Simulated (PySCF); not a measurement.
Gas-phase reaction: 4 SiH2Cl2 ⇌ 2 SiHCl3 + Si2H6 + Cl2

Computed with PySCF and rigid-rotor harmonic-oscillator thermochemistry at 1 bar. † marks an energy on the PBE0/def2-TZVP geometry and frequencies; other levels use their own. MP2 freezes the core. 6-31G* has spherical d functions here. All species are closed-shell singlets. MP2 isn't extrapolated to the basis-set limit; its ΔH°(298 K) is 368.2 kJ in def2-SVP and 373.6 kJ in def2-TZVPP. The harmonic model lacks anharmonicity and excited electronic states, which grow with temperature; levels with a mode under 35 cm⁻¹ are left out. Internal rotation in Si2H6 is treated as a harmonic vibration of one conformer, which makes the entropy rough.

ΔH° and ΔS° at 298 K: HF/6-31G* 398 kJ, -25 J/K; M06-2X/def2-TZVP† 360 kJ, -22 J/K; MP2/def2-SVP† 368 kJ, -22 J/K.

With the heat capacities included, give log10 K (1 bar) at 500, 1000, 1200, 1600, 1800 K from HF/6-31G*, M06-2X/def2-TZVP†, MP2/def2-SVP†.


| T (K) | HF/6-31G* | M06-2X/def2-TZVP† | MP2/def2-SVP† |
|---|---|---|---|
| 500 | -42.8 | -38.7 | -39.5 |
| 1000 | -21.8 | -19.7 | -20.1 |
| 1200 | -18.2 | -16.5 | -16.8 |
| 1600 | -13.8 | -12.4 | -12.7 |
| 1800 | -12.3 | -11.1 | -11.3 |
